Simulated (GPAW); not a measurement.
# Work function of 1T-SnTe2 monolayer at several levels, part 3 of 3

How far do functional and basis move the work function of 1T-SnTe2 monolayer?

GPAW 26.7.0; GPAW, PAW setups; layer in a repeated cell with vacuum, relaxation of atoms and in-plane cell (the session's first sound run).

So far, upper work function (eV): step 3 (plane waves, PBE) 5.13; step 5 (OptPBE vdW: xc = "optPBE-vdW", GPAW, PAW setups, GPAW) 5.34; step 6 (self-consistent run: xc = "RPBE") 5.04; step 7 (self-consistent run: xc = "revPBE") 5.04; step 8 (self-consistent run: xc = "vdW-DF2", GPAW, PAW setups, GPAW) 5.47.

## (9) Real-space grid: mode = "fd" (continued)

Level of this step: GPAW, PAW setups; slab in vacuum (GPAW).

Table of electrostatic potential energy of an electron (without an applied field's), less the Fermi level, planar mean by z:

```
z (Å)  electrostatic potential energy of an electron (without an applied field's), less the Fermi level, planar mean (eV)
  0.0                                                                                                                5.13
  0.5                                                                                                                5.13
  1.0                                                                                                                5.13
  1.5                                                                                                                5.13
  2.0                                                                                                                5.13
  2.5                                                                                                                5.13
  3.0                                                                                                                5.13
  3.5                                                                                                                5.13
  4.0                                                                                                                5.13
  4.5                                                                                                                5.13
  5.0                                                                                                                5.12
  5.5                                                                                                                5.09
  6.0                                                                                                                4.94
  6.5                                                                                                                4.37
  7.0                                                                                                                2.13
  7.5                                                                                                               -5.22
  8.0                                                                                                               -13.9
  8.5                                                                                                               -6.56
  9.0                                                                                                               -2.97
  9.5                                                                                                               -9.48
 10.0                                                                                                               -10.5
 10.5                                                                                                               -3.35
 11.0                                                                                                               -5.40
 11.5                                                                                                               -13.8
 12.0                                                                                                               -6.82
 12.5                                                                                                                1.54
 13.0                                                                                                                4.21
 13.5                                                                                                                4.91
 14.0                                                                                                                5.08
 14.5                                                                                                                5.12
 15.0                                                                                                                5.13
 15.5                                                                                                                5.14
 16.0                                                                                                                5.14
 16.5                                                                                                                5.14
 17.0                                                                                                                5.14
 17.5                                                                                                                5.14
 18.0                                                                                                                5.14
 18.5                                                                                                                5.14
 19.0                                                                                                                5.14
```

The upper face's work function is 5.136 eV, against 5.134 eV in the first plane-wave PBE run at this geometry.

## (10) Atomic orbitals: mode = "lcao"

Atom-centred orbitals end a few angstrom from the surface, which tests how much the density's tail matters.

run.py reads:

```python
import json
import numpy as np
from ase import Atoms
from gpaw import GPAW

slab = Atoms(
    ['Te', 'Sn', 'Te'],
    positions=[
        [2.05937, 1.18898, 8.00000],
        [-0.00000, 0.00000, 9.78509],
        [0.00000, 2.37795, 11.57018]],
    cell=[[4.11874, 0.0, 0.0], [-2.05937, 3.56693, 0.0], [0.0, 0.0, 19.5702]],
    pbc=[True, True, False])

slab.calc = GPAW(mode='lcao', basis='dzp', h=0.18, xc='PBE', kpts={'size': (9, 9, 1), 'gamma': True},
                 occupations={'name': 'fermi-dirac', 'width': 0.05}, nbands='120%',
                 convergence={'density': 1e-05}, maxiter=200,
                 poissonsolver={'dipolelayer': 'xy'},
                 symmetry={'tolerance': 1e-3}, txt='slab.txt')
result = {}
energy = slab.get_potential_energy()
fermi = slab.calc.get_fermi_level()
v = slab.calc.get_electrostatic_potential().mean((0, 1)) - fermi
n = slab.calc.get_pseudo_density().mean((0, 1))
L = slab.cell[2, 2]
z = np.arange(len(v)) * L / len(v)
low, high = slab.positions[:, 2].min(), slab.positions[:, 2].max()
below, above = np.interp([low - 5.8, high + 5.8], z, v)
slopes = [np.interp(x, z, np.gradient(v, z)) for x in (low - 5.8, high + 5.8)]
eps = np.array([[slab.calc.get_eigenvalues(k, s) for k in range(len(slab.calc.get_ibz_k_points()))]
                for s in range(slab.calc.get_number_of_spins())]) - fermi
top, bottom = eps[eps < 0].max(), eps[eps > 0].min()
dipole = slab.get_dipole_moment()[2]
print(f'energy {energy:.4f} eV, Fermi level {fermi:.4f} eV, dipole {dipole:.5f} e A')
print(f'potential 5.8 A off the faces, from the Fermi level: lower {below:.4f} eV, upper {above:.4f} eV')
print(f'slope of the potential there: lower {slopes[0]:.5f}, upper {slopes[1]:.5f} eV/A')
print(f'nearest levels on the mesh: {top:.4f} and {bottom:.4f} eV')
print('magnetic moment', round(slab.get_magnetic_moment(), 3))
result.update(energy=energy, fermi=fermi, dipole=dipole, below=below, above=above, slopes=slopes, edges=[top, bottom],
              z=z.tolist(), v=v.tolist(), n=n.tolist(), positions=slab.positions.tolist(),
              forces=slab.get_forces(apply_constraint=False).tolist(), moments=slab.get_magnetic_moments().tolist())
json.dump(result, open('result.json', 'w'))
```

Run with:

```console
OMP_NUM_THREADS=1 OPENBLAS_NUM_THREADS=1 python run.py
```

What it wrote:

```text
energy -9.6998 eV, Fermi level -4.9436 eV, dipole -0.00021 e A
potential 5.8 A off the faces, from the Fermi level: lower 4.9421 eV, upper 4.9450 eV
slope of the potential there: lower 0.00000, upper 0.00000 eV/A
nearest levels on the mesh: -0.0507 and 0.0227 eV
magnetic moment 0.0
```

It took 20 s on 1 thread of Arm Neoverse V2, shared host; peak memory 0.29 GiB.

Numbers from this step:

| Property | Result |
| --- | --- |
| levels nearest the Fermi level on the mesh | -0.05072, 0.02270 eV from the Fermi level |
| upper work function | 4.945 eV |
| lower work function | 4.942 eV |

The upper face's work function is 4.945 eV, against 5.134 eV in the first plane-wave PBE run at this geometry.

## (11) Cost and result by level

Times are for 1 thread of Arm Neoverse V2, shared host. Results by setting:

```
no.         run  upper work function (eV)  lower work function (eV)  time  memory (GiB)
  1          pw                     5.134                     5.131  23 s          0.22
  2         LDA                     5.374                     5.371  21 s          0.21
  3  optPBE vdW                     5.343                     5.340  30 s          0.41
  4        RPBE                     5.041                     5.038  24 s          0.22
  5      revPBE                     5.043                     5.040  24 s          0.22
  6     vdW DF2                     5.473                     5.470  32 s          0.41
  7          fd                     5.136                     5.133  95 s          0.56
  8        lcao                     4.945                     4.942  20 s          0.29
```

## (12) Side by side

Results and costs are gathered.

This step: comparison of work functions, dipole and cost (GPAW 26.7.0).

Ladder, by row:

```
      step  code  work function, upper (eV)  work function, lower (eV)  dipole (e Å)  wall time (s)  peak memory (GiB)  threads
        pw  GPAW                      5.134                      5.131      -7.51e-4             23               0.22        1
       LDA  GPAW                      5.374                      5.371      -7.62e-4          21.07               0.21        1
optPBE-vdW  GPAW                      5.343                       5.34      -7.49e-4           30.5               0.41        1
      RPBE  GPAW                      5.041                      5.038      -7.48e-4          24.24               0.22        1
    revPBE  GPAW                      5.043                       5.04      -7.49e-4          24.27               0.22        1
   vdW-DF2  GPAW                      5.473                       5.47      -7.49e-4          32.23               0.41        1
        fd  GPAW                      5.136                      5.133      -2.08e-4          95.14               0.56        1
      lcao  GPAW                      4.945                      4.942      -2.08e-4          20.35               0.29        1
```

## (13) Summary of results

| Quantity | Value |
| --- | --- |
| work function, both faces | 5.13 eV |
| dipole along the normal | -7.5e-4 e Å, near the numerical noise |

**Reading.** With plane waves and PBE the work function is 5.13 eV on the upper face and 5.13 eV on the lower. Over the sound runs of the table the upper face's work function spans 4.945 (lcao) to 5.473 eV (vdW-DF2). Atomic orbitals miss the plane-wave value by -0.19 eV, since they describe the tail of the density in the vacuum poorly. The starting lattice was a guess from atomic radii; the relaxation moved it by 9 %. The small printed dipole stands for a step of 9.3 meV from the lower to the upper face, and the probes find 2.9 meV; values this small are near the numerical noise of both. The layer's cell and atoms come from the relaxation; spin-orbit coupling and temperature are left out.

[Logs are printed without paths, hosts, clocks, repeated set-up lines and the standing remarks that a program may print on its own settings, such as how far it seeks lower states.]

[Hosts, paths, dates, database ids (printed as entryN), source tags and the programs' standing remarks are cut or masked in the printed files.]
